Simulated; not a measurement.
Band structure of Sc2Pt (P1, 12 atoms in the cell).

```xyz
12
Lattice="6.5920 0.0000 0.0000 0.0000 4.4910 0.0000 0.0000 0.0000 8.2060" Properties=species:S:1:pos:R:3 pbc="T T T"
Sc     6.3774     1.1623     5.6058
Sc     3.4415     3.2667     1.4063
Sc     3.2256     1.1360     6.7128
Sc     0.1366     3.3018     2.6254
Sc     5.5594     1.1484     0.6369
Sc     4.3648     3.2876     4.8007
Sc     2.4408     1.0903     3.5599
Sc     1.0552     3.4293     7.5581
Pt     1.7121     1.1684     0.8477
Pt     1.5154     3.4619     4.8981
Pt     4.8602     1.1180     3.2788
Pt     4.8630     3.3753     7.3055
```

Method of the run: PBEsol, default PAW files made with PBE (plane waves).

Settings: basis.ecutwfc = 420 eV; kpoints.mp_grid.grid = 3 4 3; kpoints.mp_grid.shift = 0.5 0.5 0.5; hamiltonian.xc = pbesol; hamiltonian.pseudopotentials = {kind: paw} (the program's default PAW files); scf.occupations.method = cold; scf.occupations.width = 0.136 eV; kpoints.band_path.npoints = 6.

The starting cell comes from a database of published, mostly measured structures (it also holds non-ambient and calculated ones), without a prior relaxation at this level. Its atoms were displaced at random from the sites of space group no. 62. Spin-orbit coupling is off. Spin polarisation is off.

Levels in eV from the Fermi level, bands 77 to 84:
| point | 77 | 78 | 79 | 80 | 81 | 82 | 83 | 84 |
|---|---|---|---|---|---|---|---|---|
| Γ | -0.41 | -0.29 | -0.22 | -0.18 | -0.13 | 0.76 | 0.87 | 0.95 |
| X | -0.34 | -0.25 | -0.17 | -0.15 | 0.22 | 0.32 | 0.50 | 0.61 |
| S | -0.32 | -0.26 | -0.21 | -0.17 | 0.14 | 0.16 | 0.20 | 0.50 |
| Y | -0.38 | -0.32 | -0.25 | -0.11 | 0.13 | 0.28 | 0.34 | 0.49 |
| Z | -0.79 | -0.60 | -0.39 | -0.37 | 0.49 | 0.51 | 0.97 | 1.02 |
| U | -0.12 | -0.08 | 0.07 | 0.11 | 0.26 | 0.30 | 0.33 | 0.42 |
| R | -0.12 | -0.09 | -0.07 | 0.00 | 0.29 | 0.33 | 0.38 | 0.65 |
| T | -0.42 | -0.37 | -0.19 | -0.15 | 0.15 | 0.26 | 0.37 | 0.47 |

Bands cross the Fermi level along this path, so the cell is metallic at this level.

Keys are those of the program.
